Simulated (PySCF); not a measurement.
Gas-phase reaction: B2H6 + 2 HCl → 2 BH2Cl + 4 H

Method: PySCF energies plus ideal-gas RRHO corrections (1 bar). † marks an energy on the PBE0/def2-TZVP geometry and frequencies; other levels use their own. MP2 and CCSD(T) freeze the core. 6-31G* has spherical d functions here. Open shells (unrestricted): H (multiplicity 2); the rest are closed-shell singlets. B3LYP is the form with VWN-RPA correlation. BH2Cl: computed as isolated molecules; such fragments, hydroxides, amides, oligomers or adducts are transient or little studied in the gas. MP2 isn't extrapolated to the basis-set limit; its ΔH°(298 K) is 743.5 kJ in def2-SVP and 803.6 kJ in def2-TZVPP. CCSD(T) isn't extrapolated to the basis-set limit; its ΔH°(298 K) is 790.5 kJ in def2-SVP and 850.1 kJ in def2-TZVPP. The harmonic model lacks anharmonicity and excited electronic states, which grow with temperature; levels with a mode under 35 cm⁻¹ are left out.

```csv
level,"ΔE electronic, kJ","ΔH°(298 K), kJ","ΔS°(298 K), J/K","ΔG°(1200 K), kJ"
B3LYP/6-31G*,890,817,322,399
CCSD(T)/def2-SVP†,864,790,321,374
HF/def2-TZVP†,660,587,321,170
MP2/def2-SVP†,817,743,321,327
PBE0/def2-TZVP,905,831,321,415
ωB97M-V/def2-TZVP†,919,845,321,429
ωB97X-V/def2-TZVP†,915,841,321,425
```
ΔH° is lowest at HF/def2-TZVP† and highest at ωB97M-V/def2-TZVP†. No reference value is set beside these.
